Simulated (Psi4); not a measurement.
ClO3Re (SMILES [O]=[Re](=[O])(=[O])[Cl]), singlet, geometry from GFN2-xTB (such geometries of metal compounds can be far from the true shape) (core potentials on Re). Base run: CAM-B3LYP/def2-SV(P) (Psi4 1.11).

The Psi4 input:
```
memory 2 GB

molecule mol {
0 1
Re    0.168127   -0.013475   -0.119101
O     1.159726    1.265713    0.262769
O     0.904925   -1.467002    0.212262
O    -0.329928    0.062255   -1.703911
Cl   -1.558074    0.124877    1.103743
}

set {
  basis def2-sv(p)
  reference rks
}

energy('cam-b3lyp')
print_variables()
```

The base run was repeated with changes; each row names its change, and settings that it needs were set with it.

```tsv
change	basis functions	E (Eh)	dipole (D)	core-seconds (rough)
base	85	-763.77188	1.77	10
basis = def2-SVP	92	-763.83597	1.81	10
basis = def2-SVPD	131	-763.86041	1.86	10
basis = def2-TZVP	170	-764.30354	1.95	30
basis = def2-TZVPP	191	-764.31329	1.96	30
basis = def2-TZVPD	209	-768.62784	16.23	200
basis = def2-QZVP	313	-764.34212	1.98	80
basis = def2-QZVPP	329	-764.34227	1.98	90
```

Totals compare only among sets that treat the same electrons; sets with core potentials leave the core out.
